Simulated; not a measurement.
Input and output of a self-consistent single point for BiRhO₃ (P1, 5 atoms in the cell) (unnamed code).

Level of theory: r2SCAN, default PAW files made with PBE (plane waves; the unnamed code).

```
CELL_PARAMETERS angstrom
      3.80357     0.00000     0.00000
      0.00000     3.80357     0.00000
      0.00000     0.00000     3.80357
ATOMIC_POSITIONS crystal
  Bi 0.00478 0.99719 0.00367
  Rh 0.48997 0.48768 0.49445
  O  0.00864 0.49987 0.51053
  O  0.48856 0.50222 0.99848
  O  0.50805 0.01304 0.49287
```

Reference input (self-consistent single point, DFT, r2SCAN, plane waves, default PAW files made with PBE): basis.ecutwfc = 500 eV; kpoints.mp_grid.grid = 6 6 6; hamiltonian.xc = r2scan; hamiltonian.pseudopotentials = {kind: paw} (the program's default PAW files); scf.occupations.method = fermi_dirac; scf.occupations.width = 0.1 eV. This run's input differs from it in these lines:

Input for the unnamed code:
```diff
@@ -13,3 +13,3 @@
 basis:
-  ecutwfc: 500.0
+  ecutwfc: 300.0
 kpoints:
```

Output (repeated stretches shortened):

```
SCF iter   1: F=—  HF=-20525.667669 eV  |F-HF|=—  |Δ(HF+E_count)|=         —  Δρ=2.64e-2  dr2=1.18e-1  dr2_τ=3.67e-1  ethr=1.77e-3  ⟨swp⟩=5.5  Hψ=13049  notcnv=0
all-band conjugate gradients solve this SCF's bands
preconditioner: auto → Kerker (q_TF=auto, 2.685 Å⁻¹)
SCF iter   2: F=—  HF=-20525.814491 eV  |F-HF|=—  |Δ(HF+E_count)|=   1.47e-1  Δρ=1.67e-2  dr2=6.81e-2  dr2_τ=7.17e-3  ethr=2.35e-4  ⟨swp⟩=2.1  Hψ=4883  notcnv=0
   [... lines left out ...]
SCF iter   7: F=—  HF=-20525.808671 eV  |F-HF|=—  |Δ(HF+E_count)|=   1.32e-5  Δρ=8.92e-5  dr2=3.04e-6  dr2_τ=3.38e-7  ethr=9.81e-8  ⟨swp⟩=2.1  Hψ=4439  notcnv=0
SCF iter   8: F=—  HF=-20525.808671 eV  |F-HF|=—  |Δ(HF+E_count)|=   5.34e-7  Δρ=2.39e-5  dr2=1.63e-7  dr2_τ=2.90e-8  ethr=6.08e-9  ⟨swp⟩=2.0  Hψ=4824  notcnv=0
SCF iter   9: F=-20525.808671 eV  HF=-20525.808671 eV  |F-HF|=9.24e-9  |Δ(HF+E_count)|=   1.86e-8  Δρ=5.70e-6  dr2=2.10e-8  dr2_τ=9.61e-10  ethr=2.00e-10  ⟨swp⟩=5.1  Hψ=12740  notcnv=0
SCF 1 converged in 9 iterations: F = -20525.808671 eV  dr2 = 2.10e-8
Free energy (F): -20525.808671 eV
Internal energy: -20525.779881 eV  (E = F + TS)
E sigma→0 (E₀):  -20525.794276 eV
Entropy (-TS):   -0.028790 eV (-5.758 meV/atom)
Fermi energy:    16.751717 eV
--- Forces (eV/Å), atoms counted from 1 ---
  atom   1  Bi    -0.12247050    -0.28581793    -0.14609988
  atom   2  Rh     2.42918315     3.17636846     0.56280464
  atom   3  O     -2.27121026     0.13515554     0.13145599
  atom   4  O     -0.14174478     0.15063855    -0.48098370
  atom   5  O      0.10652399    -3.17620762    -0.06694752
--- Stress (GPa, compression-positive) ---
       29.486549      -0.546366      -0.009412
       -0.546363      31.519444      -0.032059
       -0.009409      -0.032061      27.437313
  P = ⅓ Tr σ = 29.4811 GPa (294.811 kbar)
  The stress holds the Pulay correction. Without it, at fixed plane waves, as pw.x and ABINIT print it: P = 1.3304 GPa
```

The run converged in 9 iterations. Against the reference run the free energy rises by 290 meV/atom, the pressure goes from 30.69 to 29.48 GPa and the largest force goes from 3.989 to 4.038 eV/Å.

The starting cell was generated: these elements placed on a structure prototype, without a prior relaxation; it need not be a known phase or ordering of this composition. Its atoms were displaced at random. Spin polarisation is off. Forces in this geometry exceed 1 eV/Å. The unnamed code's pressure includes its estimate of the finite-basis (Pulay) stress. Without the estimate this run gives 1.33 GPa. The cutoff lies below the one recommended for these files.
